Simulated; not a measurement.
The gradient vanishes at this geometry of [Al(Me)F2]+.

```xyz
7

Al     0.4580     1.0980     0.7568
C     -0.8013    -0.6787    -0.0859
H     -0.4743    -1.2797    -0.9263
H     -1.5538     0.0923    -0.2793
H     -0.6724    -1.0996     0.9163
F      1.0524     1.5683    -0.8280
F      1.9914     0.2993     0.4464
```
Charge +1, spin multiplicity 4.

Task: Minimum or saddle, according to r2SCAN/def2-TZVP, unrestricted as run?

Result: Minimum. Harmonic wavenumbers (cm⁻¹): 91, 112, 134, 223, 240, 335, 386, 476, 702, 930, 1314, 1410, 2997, 3151, 3241. At this level the state lies 491.4 kJ/mol above the end found at multiplicity 2. At this point <S²> = 3.76.
